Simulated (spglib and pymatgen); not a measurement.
```
CELL_PARAMETERS angstrom
      0.00000     3.99556     3.99556
      3.99556     0.00000     3.99556
      3.99556     3.99556     0.00000
ATOMIC_POSITIONS crystal
  Zr 0.00000 0.00000 0.00000
  Ni 0.50000 0.50000 0.50000
  F  0.74823 0.25177 0.25177
  F  0.25177 0.74823 0.74823
  F  0.25177 0.74823 0.25177
  F  0.74823 0.25177 0.74823
  F  0.25177 0.25177 0.74823
  F  0.74823 0.74823 0.25177
```

Give it as an XYZ file.


```xyz
8
Lattice="0.0000 3.9956 3.9956 3.9956 0.0000 3.9956 3.9956 3.9956 0.0000" Properties=species:S:1:pos:R:3 pbc="T T T"
Zr     0.0000     0.0000     0.0000
Ni     3.9956     3.9956     3.9956
F      2.0119     3.9956     3.9956
F      5.9792     3.9956     3.9956
F      3.9956     2.0119     3.9956
F      3.9956     5.9792     3.9956
F      3.9956     3.9956     2.0119
F      3.9956     3.9956     5.9792
```

Structure: Materials Project mp-1206530, relaxed with DFT. (spglib and pymatgen; tolerance 0.01 Å.)
